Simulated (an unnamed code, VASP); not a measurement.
# FeB4 in two plane-wave programs, part 2 of 3

Aim: how closely do two programs agree when they are given the same cell, functional and k mesh? The cell is a member of a volume series, scaled by 0.94 from a relaxed one, so a pressure remains.

VASP 6.6.1 and the unnamed code.

So far: Set-up; VASP: single point, r2SCAN, volume scaled by 0.94.

## Step 3: unnamed code: single point, r2SCAN, volume scaled by 0.94

Level of this step: the unnamed code beside VASP: Kohn-Sham DFT, plane waves, r2SCAN (unnamed code).

The unnamed code runs on its default PAW (the set named soft_2) files.

The same cell, functional, mesh and smearing now go to the unnamed code, which takes its cutoff from its data sets.

File input.yaml:

```yaml
crystal:
  lattice:
    - [4.4201462002, 0.0, 0.0]
    - [0.0, 5.1467655239, 0.0]
    - [0.0, 0.0, 2.9404225354]
  atoms:
    - { symbol: Fe, position: [0.0, 0.0, 0.0], spin: 0.122 }
    - { symbol: Fe, position: [0.5, 0.5, 0.5], spin: 0.122 }
    - { symbol: B, position: [0.2480598685, 0.3127052263, 0.0], spin: 0.02 }
    - { symbol: B, position: [0.7519401315, 0.6872947737, 0.0], spin: 0.02 }
    - { symbol: B, position: [0.7480598685, 0.1872947737, 0.5], spin: 0.02 }
    - { symbol: B, position: [0.2519401315, 0.8127052263, 0.5], spin: 0.02 }
    - { symbol: B, position: [0.337841418, 0.1270128032, 0.5], spin: -0.007 }
    - { symbol: B, position: [0.662158582, 0.8729871968, 0.5], spin: -0.007 }
    - { symbol: B, position: [0.837841418, 0.3729871968, 0.0], spin: -0.007 }
    - { symbol: B, position: [0.162158582, 0.6270128032, 0.0], spin: -0.007 }
hamiltonian:
  xc: r2scan
  pseudopotentials: { kind: paw }
magnetization:
  spin_polarized: true
kpoints:
  mp_grid: { grid: [6, 5, 9] }
scf:
  occupations: { method: gaussian, width: 0.05 }
  n_extra_bands: 8
output:
  forces: true
  stress: true
  eigenvalues: true
  write_density: true
  write_potential: true
  elf: true
  volumetric_format: npy
```

Launch:

```bash
$ dft run input.yaml --threads 4 --pin off --max-ram 9216MiB --backend cpu --events-out ev --progress --plain --runs-dir out
```

Numbers of over 12 decimals in the logs are rounded to 6 here.

Output:

```text
Warning: the band count 36 (scf.n_extra_bands) hosts the net moment |M| = 0.2960 μB (N_el = 56) but caps the reachable moment at 2·n_bands − N_el = 16.0000 μB, below the 39 bands that the automatic rule leaves for it — a moment growing past the seed, or the majority channel's smearing tail, pins there with fewer empty majority states than that count leaves; raise or omit scf.n_extra_bands unless the cap is intended
scf.n_extra_bands = 8 over 28 filled bands (N_el = 56.0): the run solves 36 bands
Engine: dft, aarch64-unknown-linux-gnu
Pseudopotentials: kind: paw
Pseudopotential: Fe, paw, valence charge 16, recommended cutoff 500 eV (meta_gga), Fe.paw
Pseudopotential: B, paw, valence charge 3, recommended cutoff 500 eV (meta_gga), B.paw
Functional definition: r2SCAN
  parameter k0 = 0.174
  parameter k1 = 0.065
  parameter a1 = 4.9479
  exchange = r2scan_x(k0 = k0, k1 = k1, a1 = a1)
  correlation = r2scan_c
Crystal: 10 atoms, lattice volume = 66.893 Å³
Basis set: ecut = 500 eV, 1725 PW (Γ), exchange–correlation on 144×160×96 points (64 copies of the dense FFT grid, shifted against one another)
Bands: 36, of which v1, the nominal top of the filled ones, is band 28 counted from 1 (27 counted from 0)
Symmetry: 8 space group operations
Space group: Pnnm (ITA 58), of the structure as read, at distance tolerance 4.1e-5 Å
Magnetic group: BNS 58.393 (UNI 491), of the structure as read, at distance tolerance 4.1e-5 Å
k-points: 60 of 270
Non-local potential: Fe, projectors of the file, l = 0: 3, l = 1: 2, l = 2: 3, l = 3: 1
Non-local potential: B, projectors of the file, l = 0: 2, l = 1: 2, l = 2: 1
PAW form: soft (Blöchl's): semilocal exchange-correlation on the pseudo side does not see the compensation charge
PAW frozen core: Fe, regenerated for the run's functional (the file was generated under x = pbe(κ = 0.804, μ = 0.219515), c = pbe(β = 0.066725))
PAW frozen core: B, regenerated for the run's functional (the file was generated under x = pbe(κ = 0.804, μ = 0.219515), c = pbe(β = 0.066725))
PAW one-centre angular grid: Fe, 590 points (default); XC on 160 Gauss nodes
PAW one-centre angular grid: B, 302 points (default); XC on 160 Gauss nodes
Initial density: superposition of atomic densities (chi_scale 0.1, normalization cell)
Starting moments: Σ|m| = 0.352 μB on 10 of 10 sites
Initial wavefunctions: pseudopotential atomic-orbital guess
Functional: x = r2scan, c = r2scan; τ floored in thin density (d = 2e-4 eV/Å³)
SCF iter   1: F=—  HF=-10163.698273 eV  |F-HF|=—  |Δ(HF+E_count)|=         —  Δρ=5.49e-2 (↑5.49e-2 ↓5.42e-2)  dr2=5.32e0  dr2_τ=3.38e-1  dr2_m=2.01e-3  M=0.218 μB ∫|m|=0.240 μB  β_m=1.00  ethr=3.10e-3  ⟨swp⟩=6.3  Hψ=19258  notcnv=0
Mixer restart at iter 1: flushing history
preconditioner: auto → Kerker (q_TF=auto, 2.649 Å⁻¹)  [metal: Δε(μ)=0.009 eV  Ē_g=10.146 eV  σ=0.050 eV  W_gap=0.10  n_scr=20 (ndim 8)  ℏωp=28.7 eV  f_vac=0.000  D(μ)=3.04/eV (n_scr^D=34)]
spin=Collinear: Kerker preconditioning applied to the charge; magnetization (m = ρ↑ − ρ↓) channel mixes plain (no charge-response kernel on spin).
SCF iter   2: F=—  HF=-10192.852822 eV  |F-HF|=—  |Δ(HF+E_count)|=    2.92e1  Δρ=3.22e-2 (↑3.15e-2 ↓3.22e-2)  dr2=1.96e0  dr2_τ=1.43e-2  dr2_m=6.22e-4  M=0.243 μB ∫|m|=0.274 μB  β_m=0.85  ethr=3.10e-3  ⟨swp⟩=4.0  Hψ=9804  notcnv=0  defer=244  κ⁻¹=1.0e0(r=1)
SCF iter   3: F=—  HF=-10213.428610 eV  |F-HF|=—  |Δ(HF+E_count)|=    2.06e1  Δρ=2.19e-2 (↑2.19e-2 ↓2.19e-2)  dr2=1.08e0  dr2_τ=6.10e-3  dr2_m=1.73e-4  M=0.264 μB ∫|m|=0.303 μB  β_m=1.00  ethr=3.10e-3  ⟨swp⟩=2.0  Hψ=5028  notcnv=0  defer=244  κ⁻¹=4.7e-2(r=2)
SCF iter   4: F=—  HF=-10224.692270 eV  |F-HF|=—  |Δ(HF+E_count)|=    1.13e1  Δρ=8.25e-3 (↑8.02e-3 ↓8.25e-3)  dr2=2.36e-1  dr2_τ=4.59e-4  dr2_m=1.06e-4  M=0.290 μB ∫|m|=0.345 μB  β_m=1.00  ethr=1.92e-3  ⟨swp⟩=3.9  Hψ=7960  notcnv=0  defer=240  κ⁻¹=1.3e-2(r=3)
SCF iter   5: F=—  HF=-10221.852674 eV  |F-HF|=—  |Δ(HF+E_count)|=         —  Δρ=1.65e-2 (↑1.65e-2 ↓1.54e-2)  dr2=6.89e-1  dr2_τ=3.33e-3  dr2_m=3.32e-4  M=0.308 μB ∫|m|=0.376 μB  β_m=1.00  ethr=4.21e-4  ⟨swp⟩=3.9  Hψ=8323  notcnv=0  defer=240
Mixer restart at iter 5: flushing history
SCF iter   6: F=—  HF=-10224.766426 eV  |F-HF|=—  |Δ(HF+E_count)|=    2.91e0  Δρ=2.99e-2 (↑2.99e-2 ↓2.87e-2)  dr2=1.66e0  dr2_τ=6.70e-3  dr2_m=2.41e-4  M=0.290 μB ∫|m|=0.362 μB  β_m=1.00  ethr=8.93e-5  ⟨swp⟩=4.0  Hψ=11221  notcnv=0  defer=243
SCF iter   7: F=—  HF=-10224.822615 eV  |F-HF|=—  |Δ(HF+E_count)|=   5.62e-2  Δρ=8.92e-3 (↑8.28e-3 ↓8.92e-3)  dr2=1.78e-1  dr2_τ=4.16e-3  dr2_m=6.91e-5  M=0.291 μB ∫|m|=0.364 μB  β_m=1.00  ethr=8.93e-5  ⟨swp⟩=3.5  Hψ=10616  notcnv=0  defer=247  κ⁻¹=1.0e0(r=1)
SCF iter   8: F=—  HF=-10224.888195 eV  |F-HF|=—  |Δ(HF+E_count)|=   6.56e-2  Δρ=2.53e-3 (↑2.46e-3 ↓2.53e-3)  dr2=2.26e-2  dr2_τ=3.04e-5  dr2_m=2.74e-6  M=0.291 μB ∫|m|=0.364 μB  β_m=1.00  ethr=8.93e-5  ⟨swp⟩=3.5  Hψ=9156  notcnv=0  defer=247  κ⁻¹=6.8e-3(r=2)
[...]
SCF iter  11: F=—  HF=-10224.893997 eV  |F-HF|=—  |Δ(HF+E_count)|=   1.85e-2  Δρ=7.94e-4 (↑7.94e-4 ↓7.08e-4)  dr2=1.08e-3  dr2_τ=5.50e-6  dr2_m=1.54e-6  M=0.291 μB ∫|m|=0.364 μB  β_m=1.00  ethr=1.23e-5  ⟨swp⟩=2.2  Hψ=7798  notcnv=0  defer=245  κ⁻¹=5.8e-6(r=5)
SCF iter  12: F=—  HF=-10224.894931 eV  |F-HF|=—  |Δ(HF+E_count)|=   9.33e-4  Δρ=2.63e-4 (↑2.63e-4 ↓2.39e-4)  dr2=1.43e-4  dr2_τ=5.18e-7  dr2_m=1.65e-7  M=0.291 μB ∫|m|=0.364 μB  β_m=1.00  ethr=1.92e-6  ⟨swp⟩=2.5  Hψ=7146  notcnv=0  defer=245  κ⁻¹=1.5e-6(r=6)
SCF iter  13: F=—  HF=-10224.894895 eV  |F-HF|=—  |Δ(HF+E_count)|=   3.58e-5  Δρ=1.23e-4 (↑1.19e-4 ↓1.23e-4)  dr2=3.00e-5  dr2_τ=1.80e-7  dr2_m=8.50e-9  M=0.291 μB ∫|m|=0.364 μB  β_m=1.00  ethr=2.55e-7  ⟨swp⟩=2.4  Hψ=5941  notcnv=0  defer=245  κ⁻¹=1.2e-6(r=7)
SCF iter  14: F=—  HF=-10224.894890 eV  |F-HF|=—  |Δ(HF+E_count)|=   4.69e-6  Δρ=3.60e-5 (↑3.60e-5 ↓2.21e-5)  dr2=1.27e-6  dr2_τ=1.20e-8  dr2_m=7.38e-8  M=0.291 μB ∫|m|=0.363 μB  β_m=1.00  ethr=5.35e-8  ⟨swp⟩=2.1  Hψ=6578  notcnv=0  defer=245  κ⁻¹=1.4e-7(r=8)
SCF iter  15: F=—  HF=-10224.894891 eV  |F-HF|=—  |Δ(HF+E_count)|=   5.56e-7  Δρ=4.08e-5 (↑4.08e-5 ↓3.87e-5)  dr2=3.10e-6  dr2_τ=1.65e-8  dr2_m=2.68e-9  M=0.291 μB ∫|m|=0.364 μB  β_m=1.00  ethr=2.26e-9  ⟨swp⟩=2.1  Hψ=7572  notcnv=0  defer=245  κ⁻¹=1.4e-7(r=8)
SCF iter  16: F=—  HF=-10224.894889 eV  |F-HF|=—  |Δ(HF+E_count)|=   1.54e-6  Δρ=6.63e-6 (↑6.42e-6 ↓6.63e-6)  dr2=6.07e-8  dr2_τ=1.06e-9  dr2_m=4.10e-9  M=0.291 μB ∫|m|=0.364 μB  β_m=1.00  ethr=2.26e-9  ⟨swp⟩=2.0  Hψ=6686  notcnv=0  defer=245  κ⁻¹=4.7e-7(r=8)
SCF iter  17: F=—  HF=-10224.894890 eV  |F-HF|=—  |Δ(HF+E_count)|=   4.90e-7  Δρ=6.78e-6 (↑6.78e-6 ↓6.25e-6)  dr2=6.98e-8  dr2_τ=9.92e-10  dr2_m=1.00e-9  M=0.291 μB ∫|m|=0.364 μB  β_m=1.00  ethr=1.08e-10  ⟨swp⟩=2.0  Hψ=7692  notcnv=0  defer=245  κ⁻¹=3.1e-8(r=8)
SCF iter  18: F=—  HF=-10224.894890 eV  |F-HF|=—  |Δ(HF+E_count)|=   2.89e-8  Δρ=7.94e-6 (↑7.62e-6 ↓7.94e-6)  dr2=1.26e-7  dr2_τ=3.42e-10  dr2_m=5.95e-11  M=0.291 μB ∫|m|=0.364 μB  β_m=1.00  ethr=1.08e-10  ⟨swp⟩=2.1  Hψ=6427  notcnv=0  defer=245  κ⁻¹=3.0e-7(r=8)
SCF iter  19: F=—  HF=-10224.894890 eV  |F-HF|=—  |Δ(HF+E_count)|=   2.89e-8  Δρ=6.82e-6 (↑6.35e-6 ↓6.82e-6)  dr2=1.01e-7  dr2_τ=4.71e-10  dr2_m=5.04e-11  M=0.291 μB ∫|m|=0.364 μB  β_m=1.00  ethr=1.08e-10  ⟨swp⟩=1.0  Hψ=4320  notcnv=0  defer=245  κ⁻¹=4.0e-7(r=8)
SCF iter  20: F=-10224.894890 eV  HF=-10224.894890 eV  |F-HF|=2.50e-9  |Δ(HF+E_count)|=   6.91e-9  Δρ=1.54e-6 (↑1.54e-6 ↓1.40e-6)  dr2=4.43e-9  dr2_τ=2.54e-11  dr2_m=3.33e-11  M=0.291 μB ∫|m|=0.364 μB  ethr=1.08e-10  ⟨swp⟩=14.2  Hψ=27316  notcnv=0
SCF 1 converged in 20 iterations: F = -10224.894890 eV  dr2 = 4.43e-9
  greatest PAW one-centre occupation: 1.002 electrons in one spin orbital (limit 2), on the Fe atom at site 1 (counted from 0), in its partial waves of l = 1
this state was not tested for a lower state beside it, because the mixer in use, unlike msr1, does not test its closes by its own steps (another_mixer; see scf.mixing.algorithm and scf.lower_state_search)
SCF converged after 20 iterations
Magnetization: 0.2912 μB (28.1456 up, 27.8544 down)
Absolute magnetization: 0.3651 μB (∫|ρ↑−ρ↓|, with the PAW one-centre terms)
Spin contamination: 0.0056 ħ² per cell (⟨S²⟩ above its minimum at these occupations)
Per-site moments (μB) at R_I (Å): [(0.102675, 0.803312), (0.102675, 0.803312), (0.012968, 0.685423), (0.012968, 0.685423), (0.012968, 0.685423), (0.012968, 0.685423), (-0.00282232, 0.685423), (-0.00282232, 0.685423), (-0.00282232, 0.685423), (-0.00282232, 0.685423)]
Free energy (F): -10224.894890 eV
Harris-Foulkes:  -10224.894890 eV  (|F-HF|=2.50e-9)
Internal energy: -10224.892289 eV  (E = F + TS)
E sigma→0 (E₀):  -10224.893589 eV
Entropy (-TS):   -0.002601 eV (-0.260 meV/atom)
Fermi energy:    16.070660 eV
--- Per-component energies (eV) ---
  E_band       = -406.100965
  E_kinetic    = 1130.863965
  E_local      = -5672.079563  (includes V_loc(G=0)·N_el)
  E_nonlocal   = 515.087308
  E_hartree    = 2457.397631
  E_xc         = -491.248091
  E_vxc        = -687.280569  (∫ρ·V_xc dr)
  E_paw        = -3388.600646  (= ΣΔE_a)
  E_vpaw       = -648.891959  (= ΣTr[D̂ρ^β])
  E_aug_tail   = 0.000525  (compensation charges beyond the density's cutoff)
  E_vtau       = 41.410578  (kinetic-family band-sum trace: ∫τ·v_τ [+ j·A + Jᵃ·Aᵃ] dr)
  E_ewald      = -4775.586932
  E_core_change = -0.726486  (= ΣΔE_core)
  E_smearing   = -0.002601  (= −TS)
  E_closure    = -0.000000  (closes the sum)
  Σ components = -10224.894890   (vs F -10224.894890, Δ=0.00e0)
--- Forces (eV/Å), atoms counted from 1 ---
  atom   1  Fe     0.00000000     0.00000000     0.00000000
  atom   2  Fe     0.00000000     0.00000000     0.00000000
  atom   3  B      0.11964857    -0.05459943     0.00000000
  atom   4  B     -0.11964857     0.05459943     0.00000000
  atom   5  B      0.11964857     0.05459943     0.00000000
  atom   6  B     -0.11964857    -0.05459943     0.00000000
  atom   7  B      0.02439520     0.00820904     0.00000000
  atom   8  B     -0.02439520    -0.00820904     0.00000000
  atom   9  B      0.02439520    -0.00820904     0.00000000
  atom  10  B     -0.02439520     0.00820904     0.00000000
  max |Σ_I F_I| component: 5.55e-17 eV/Å
--- Stress (GPa, compression-positive) ---
       16.749320       0.000000       0.000000
        0.000000      25.677626       0.000000
        0.000000       0.000000      17.831936
  P = ⅓ Tr σ = 20.0863 GPa (200.863 kbar)
--- Band table (eV; the first three rows and the last of 120) ---
  k-point 0 ↑: bands = [... 24 lower, 13.4282, 13.7351, 14.4580, 16.1512, 17.0800, 17.4926, 18.5195, 19.1630, ... 4 higher]
  k-point 1 ↑: bands = [... 24 lower, 13.1608, 13.5792, 14.5199, 16.4033, 16.7700, 17.4594, 17.9197, 18.5008, ... 4 higher]
  k-point 2 ↑: bands = [... 24 lower, 13.1686, 13.3221, 14.6413, 16.3233, 16.3746, 17.3506, 17.4488, 17.5796, ... 4 higher]
  k-point 59 ↓: bands = [... 24 lower, 13.2657, 13.2657, 14.9404, 14.9404, 15.9202, 15.9202, 19.0143, 19.0143, ... 4 higher]
```

It took 29 s on 4 threads of Arm Neoverse V1, shared host; peak memory 0.74 GiB.

Reading the cycles: dr2 is the Hartree energy of the density residual (eV), the measure of convergence; HF is the Harris–Foulkes estimate of the energy, which meets the free energy F at convergence.

The run ends at a pressure of 20.09 GPa, with forces up to 0.13 eV/Å.

## Step 4: Comparison

Known differences besides the potentials themselves: VASP keeps PBE cores, the unnamed code makes them for the functional; the data sets hold 56 valence electrons in the unnamed code (default PAW (the set named soft_2) files) and 40 in VASP; the cutoff is 500 eV in the unnamed code and 420 eV in VASP; site moments are counted in spheres of each program's own size. Total energies have different zeros and are not compared.

Both answers:

```tsv
quantity	unnamed code	VASP	difference
pressure (GPa)	20.09	21.13	-1.04
pressure without the unnamed code's Pulay correction (GPa)	20.00	21.13	-1.13
total moment (μB)	0.29	0.29	0.00
moment on Fe1 (μB)	0.10	0.10	0.00
moment on Fe2 (μB)	0.10	0.10	0.00
```

Forces (eV/Å; atoms numbered as in POSCAR):

```tsv
atom	unnamed code x, y, z	VASP x, y, z
Fe1	0.000, 0.000, 0.000	0.000, 0.000, 0.000
Fe2	0.000, 0.000, 0.000	0.000, 0.000, 0.000
B3	0.120, -0.055, 0.000	0.128, -0.046, 0.000
B4	-0.120, 0.055, 0.000	-0.128, 0.046, 0.000
B5	0.120, 0.055, 0.000	0.128, 0.046, 0.000
B6	-0.120, -0.055, 0.000	-0.128, -0.046, 0.000
B7	0.024, 0.008, 0.000	0.039, 0.000, 0.000
B8	-0.024, -0.008, 0.000	-0.039, 0.000, 0.000
B9	0.024, -0.008, 0.000	0.039, 0.000, 0.000
B10	-0.024, 0.008, 0.000	-0.039, 0.000, 0.000
```

The forces differ by 7.8 meV/Å r.m.s., which is 15.0 % of the r.m.s. force of 0.05 eV/Å (both taken over all components). The unnamed code's pressure holds a Pulay correction of 0.09 GPa; VASP's holds none.

## Step 5: unnamed code: single point, r2SCAN, volume scaled by 0.96

With cell and atoms fixed, the geometry can't cause a difference; cores, projectors, grids and the points listed under the comparison can. The cell compared in this pair holds 68.32 Å³, against 66.89 Å³ for the pair before.

The cell is a member of a volume series, scaled by 0.96 from a relaxed one, so a pressure remains.

input.yaml, as its differences from that of step 3:

```diff
@@ -2,5 +2,5 @@
   lattice:
-    - [4.4201462002, 0.0, 0.0]
-    - [0.0, 5.1467655239, 0.0]
-    - [0.0, 0.0, 2.9404225354]
+    - [4.4512750159, 0.0, 0.0]
+    - [0.0, 5.1830115458, 0.0]
+    - [0.0, 0.0, 2.9611304186]
   atoms:
@@ -30,5 +30 @@
   eigenvalues: true
-  write_density: true
-  write_potential: true
-  elf: true
-  volumetric_format: npy
```

Output:

```text
[...]
Crystal: 10 atoms, lattice volume = 68.316 Å³
Basis set: ecut = 500 eV, 1753 PW (Γ), exchange–correlation on 144×160×96 points (64 copies of the dense FFT grid, shifted against one another)
Bands: 36, of which v1, the nominal top of the filled ones, is band 28 counted from 1 (27 counted from 0)
[...]
k-point 1 ↑: bands = [... 24 lower, 12.8396, 13.2493, 14.1487, 16.0090, 16.3856, 16.9971, 17.4914, 18.0583, ... 4 higher]
  k-point 2 ↑: bands = [... 24 lower, 12.8486, 12.9950, 14.2699, 15.9223, 15.9851, 16.8931, 17.0169, 17.1381, ... 4 higher]
  k-point 59 ↓: bands = [... 24 lower, 12.9500, 12.9500, 14.5703, 14.5703, 15.5478, 15.5478, 18.5617, 18.5617, ... 4 higher]
[key lines of the parts left out:]
SCF converged after 20 iterations
Magnetization: 0.2990 μB (28.1495 up, 27.8505 down)
Free energy (F): -10225.039180 eV
Fermi energy:    15.673685 eV
P = ⅓ Tr σ = 12.5226 GPa (125.226 kbar)
```

It took 27 s on 4 threads; peak memory 0.74 GiB.

The run ends at a pressure of 12.52 GPa, with forces up to 0.083 eV/Å.

## Step 6: VASP: single point, r2SCAN, volume scaled by 0.96

The same cell, functional, mesh and smearing now go to VASP, with its own data sets and cutoff.

File INCAR:

```
SYSTEM = FeB4
PREC = Accurate
ENCUT = 420
EDIFF = 1E-06
NELM = 100
ISMEAR = 0
SIGMA = 0.05
LREAL = .FALSE.
ALGO = Normal
METAGGA = R2SCAN
LASPH = .TRUE.
NBANDS = 36
ISPIN = 2
MAGMOM = 0.122 0.122 0.02 0.02 0.02 0.02 -0.007 -0.007 -0.007 -0.007
LMAXMIX = 4
LORBIT = 11
LWAVE = .FALSE.
LCHARG = .FALSE.
KPAR = 8
ISIF = 2
```

File POSCAR:

```
FeB4
1.0
    4.4512750159      0.0000000000      0.0000000000
    0.0000000000      5.1830115458      0.0000000000
    0.0000000000      0.0000000000      2.9611304186
Fe B
2 8
Direct
    0.0000000000      0.0000000000      0.0000000000
    0.5000000000      0.5000000000      0.5000000000
    0.2480598685      0.3127052263      0.0000000000
    0.7519401315      0.6872947737      0.0000000000
    0.7480598685      0.1872947737      0.5000000000
    0.2519401315      0.8127052263      0.5000000000
    0.3378414180      0.1270128032      0.5000000000
    0.6621585820      0.8729871968      0.5000000000
    0.8378414180      0.3729871968      0.0000000000
    0.1621585820      0.6270128032      0.0000000000
```

File KPOINTS:

```
Automatic mesh
0
Gamma
6 5 9
0 0 0
```

PAW data sets: Fe and B (PBE family, release 64).

Launch:

```bash
$ mpirun -np 8 vasp_std
```

Output:

```text
[banner, memory and clock lines left out]
running    8 mpi-ranks, on    1 nodes
[...]
[... a notice as in an earlier step ...]

 [... a notice as in an earlier step ...]

 LDA part: xc-table for (None), standard interpolation
 POSCAR, INCAR and KPOINTS ok, starting setup
[...]
entering main loop
       N       E                     dE             d eps       ncg     rms          rms(c)
DAV:   1     0.215133937432E+03    0.21513E+03   -0.15078E+04  8824   0.103E+03
DAV:   2    -0.822870147989E+02   -0.29742E+03   -0.27297E+03  8916   0.279E+02
DAV:   3    -0.106308491832E+03   -0.24021E+02   -0.22568E+02 10588   0.859E+01
DAV:   4    -0.107133460523E+03   -0.82497E+00   -0.81396E+00 11376   0.154E+01
[...]
DAV:  15    -0.882617337230E+02   -0.44151E-05   -0.90338E-06 11608   0.259E-02    0.189E-02
DAV:  16    -0.882617348957E+02   -0.11726E-05   -0.24701E-06  5880   0.146E-02    0.358E-03
DAV:  17    -0.882617353544E+02   -0.45880E-06   -0.10014E-06  5268   0.109E-02
   1 F= -.88261735E+02 E0= -.88260386E+02  d E =-.269797E-02  mag=     0.2978
```

Hardware: 8 MPI ranks of Intel Xeon 6975P-C (Granite Rapids), shared host.

Parts of OUTCAR (step 6):

```text
  Total        4.7559622      7.2872528      5.1222155     -0.0000000      0.0000000      0.0000000
  in kB      111.5385101    170.9032340    120.1280129     -0.0000000      0.0000000      0.0000000
  external PRESSURE =     134.1899190 kB  Pullay stress =       0.0000000 kB

 POSITION                                       TOTAL-FORCE (eV/Angst)
 -----------------------------------------------------------------------------------
      0.00000      0.00000      0.00000         0.000000     -0.000000      0.000000
      2.22564      2.59151      1.48057         0.000000     -0.000000      0.000000
      1.10418      1.62075      0.00000         0.082903     -0.029192      0.000000
      3.34709      3.56226      0.00000        -0.082903      0.029192      0.000000
      3.32982      0.97075      1.48057         0.082903      0.029192      0.000000
      1.12145      4.21226      1.48057        -0.082903     -0.029192      0.000000
      1.50383      0.65831      1.48057         0.024169      0.000055      0.000000
      2.94745      4.52470      1.48057        -0.024169     -0.000055      0.000000
      3.72946      1.93320      0.00000         0.024169     -0.000055     -0.000000
      0.72181      3.24981      0.00000        -0.024169      0.000055      0.000000
 -----------------------------------------------------------------------------------
    total drift:                                0.000000      0.000000     -0.000000

  FREE ENERGIE OF THE ION-ELECTRON SYSTEM (eV)
  ---------------------------------------------------
  free  energy   TOTEN  =       -88.2617353544 eV

  energy  without entropy=      -88.2590373882  energy(sigma->0) =      -88.26038637

 magnetization (x)
# of ion       s       p       d       tot
------------------------------------------
    1        0.001   0.001   0.109   0.111
    2        0.001   0.001   0.109   0.111
    3        0.003   0.017   0.000   0.020
    4        0.003   0.017   0.000   0.020
    5        0.003   0.017   0.000   0.020
    6        0.003   0.017   0.000   0.020
    7       -0.001  -0.005   0.000  -0.006
    8       -0.001  -0.005   0.000  -0.006
    9       -0.001  -0.005   0.000  -0.006
   10       -0.001  -0.005   0.000  -0.006
--------------------------------------------------
tot          0.009   0.050   0.218   0.277

[... 1 part as in an earlier step ...]

[... 2 further parts left out ...]
[key lines of the parts left out:]
E-fermi :   8.7724
```

The run ends at a pressure of 13.42 GPa, with forces up to 0.088 eV/Å.

## Step 7: Side by side

The two programs side by side:

```tsv
quantity	unnamed code	VASP	difference
pressure (GPa)	12.52	13.42	-0.90
pressure without the unnamed code's Pulay correction (GPa)	12.43	13.42	-0.98
total moment (μB)	0.30	0.30	0.00
moment on Fe1 (μB)	0.11	0.11	0.00
moment on Fe2 (μB)	0.11	0.11	0.00
```

Forces (eV/Å; atoms numbered as in POSCAR):

```tsv
atom	unnamed code x, y, z	VASP x, y, z
Fe1	0.000, 0.000, 0.000	0.000, 0.000, 0.000
Fe2	0.000, 0.000, 0.000	0.000, 0.000, 0.000
B3	0.074, -0.037, 0.000	0.083, -0.029, 0.000
B4	-0.074, 0.037, 0.000	-0.083, 0.029, 0.000
B5	0.074, 0.037, 0.000	0.083, 0.029, 0.000
B6	-0.074, -0.037, 0.000	-0.083, -0.029, 0.000
B7	0.010, 0.007, 0.000	0.024, 0.000, 0.000
B8	-0.010, -0.007, 0.000	-0.024, 0.000, 0.000
B9	0.010, -0.007, 0.000	0.024, 0.000, 0.000
B10	-0.010, 0.007, 0.000	-0.024, 0.000, 0.000
```

The forces differ by 7.0 meV/Å r.m.s., which is 21.1 % of the r.m.s. force of 0.03 eV/Å (both taken over all components). The unnamed code's pressure holds a Pulay correction of 0.09 GPa; VASP's holds none.

[end of part 2 of 3]

[Lines on the potential files, build, host, timing and source positions are cut from VASP's logs without a mark.]

[Logs are printed without paths, hosts, clocks, repeated set-up lines and the standing remarks that a program may print on its own settings, such as how far it seeks lower states.]

[Hosts, paths, dates, database ids (printed as entryN), source tags and the programs' standing remarks are cut or masked in the printed files.]
